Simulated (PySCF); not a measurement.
Zn(F)(NH2) (FH2NZn), SMILES [NH2][Zn][F]. The structure is a stationary point at PBE-D3(BJ)/def2-TZVP. The values are those of a single conformer.

These are PySCF with PBE-D3(BJ)/def2-TZVP values and carry that method's errors.

Harmonic wavenumbers (cm⁻¹): 161, 167, 537, 598, 717, 817, 1517, 3409, 3497. Rotational constants (GHz): 281.8, 4.381, 4.347; symmetry number 1.

Task: Work out the zero-point energy and the ideal-gas rigid-rotor harmonic-oscillator thermochemistry at 298.15 K and 1 atm.

Result: ZPE = ½ Σ hcν = ½ × 11421 cm⁻¹ = 16.33 kcal/mol. H − E(el) = 19.82 kcal/mol. Entropy in cal/(mol K): translation 39.73, rotation 21.62, vibration 6.52, total 67.87. G − E(el) = -0.42 kcal/mol. Cp = 15.42 cal/(mol K).
